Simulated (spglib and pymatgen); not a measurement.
# SrGaGeH in P3m1

Space group P3m1 (No. 156); a = b = 4.214 Å, c = 4.987 Å, α = β = 90.00°, γ = 120.00°

| atom | site | symmetry | x | y | z |
|---|---|---|---|---|---|
| Sr | 1b | 3m. | 0.3333 | 0.6667 | 0.0012 |
| Ga | 1c | 3m. | 0.6667 | 0.3333 | 0.5576 |
| Ge | 1a | 3m. | 0.0000 | 0.0000 | 0.4411 |
| H | 1c | 3m. | 0.6667 | 0.3333 | 0.9056 |

Question: How many optical modes are there at Γ, of which symmetry, and which show in IR and Raman spectra?

Answer: Point group 3m, 4 atoms in the primitive cell, 12 modes. Γ = 4A1 + 4E. Acoustic: A1 + E. IR active: 3A1 + 3E. Raman active: 3A1 + 3E. Silent: none. (Labels as in phonopy's character tables, standard setting.)

Structure: Materials Project mp-978847, relaxed with DFT. (spglib and pymatgen; tolerance 0.01 Å.)
